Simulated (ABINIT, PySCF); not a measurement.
A PySCF input for a self-consistent single point of BAs (P1, 2 atoms in the cell) (DFT PBESOL, Gaussian basis gth-dzvp-molopt-sr, GTH pseudopotentials gth-pbe, FFT density fitting with multigrid):

```python
import numpy as np
from pyscf.pbc import gto, scf, dft

cell = gto.Cell()
cell.a = np.array([[0, 2.409625, 2.409625],
              [2.409625, 0, 2.409625],
              [2.409625, 2.409625, 0]])
cell.atom = '''
B        0.256121       0.249355       0.246819
As       0.993879       0.000645       0.003181
'''
cell.fractional = True
cell.unit = 'Angstrom'
cell.basis = 'gth-dzvp-molopt-sr'
cell.pseudo = 'gth-pbe'
cell.ke_cutoff = 60
cell.max_memory = 2000
cell.verbose = 4
cell.build()

kpts = cell.make_kpts([9, 9, 9])
mf = dft.KRKS(cell, kpts).multigrid_numint()
mf.xc = 'PBESOL'
mf.conv_tol = 1e-08
mf.max_cycle = 30
mf.kernel()

res = dict(e_tot=mf.e_tot, converged=mf.converged, nao=cell.nao, mesh=cell.mesh, nelectron=cell.nelectron)
np.savez('results.npz', **res)
eps, occ = np.array(mf.mo_energy), np.array(mf.mo_occ)
nk = len(mf.kpts)
res.update(mo_energy=eps, mo_occ=occ)
print('electrons per cell = %.6f' % (occ.sum() / nk))
full = 1.0
print('highest filled level = %.6f Ha, lowest empty level = %.6f Ha' % (eps[occ > full].max(), eps[occ <= full].min()))
np.savez('results.npz', **res)
```

Q: Write the same calculation as an input for ABINIT.

A: This is the input that was run; spellings and numerical settings could be chosen otherwise.

```
# BAs, JTH v2.0 PBE PAW
pp_dirpath "./"
pseudos "B.GGA_PBE-JTH.xml, As.GGA_PBE-JTH.xml"
acell 3.4077243552 3.4077243552 3.4077243552 Angstrom
rprim
         0.0000000000    0.7071067812    0.7071067812
         0.7071067812    0.0000000000    0.7071067812
         0.7071067812    0.7071067812    0.0000000000
natom 2
ntypat 2
znucl 5 33
typat 1 2
xred
         0.2561210000    0.2493550000    0.2468190000
         0.9938790000    0.0006450000    0.0031810000
ecut 20
pawecutdg 40
pawxcdev 0
ixc -116133
occopt 1
nband 11
kptopt 1
ngkpt 9 9 9
nshiftk 1
shiftk 0 0 0
nstep 60
toldfe 1.0e-09
diemac 6
prtwf 0
prtden 0
```

Basis settings and potentials, where a program has them, do not carry over. This input uses DFT, PBEsol, plane waves, PAW (JTH v2.0 PBE PAW, files made for PBE).

The starting cell comes from a database of computed structures (which also holds hypothetical and non-ambient phases and stackings), without a prior relaxation at this level. Its atoms were displaced at random from the sites of space group no. 216.
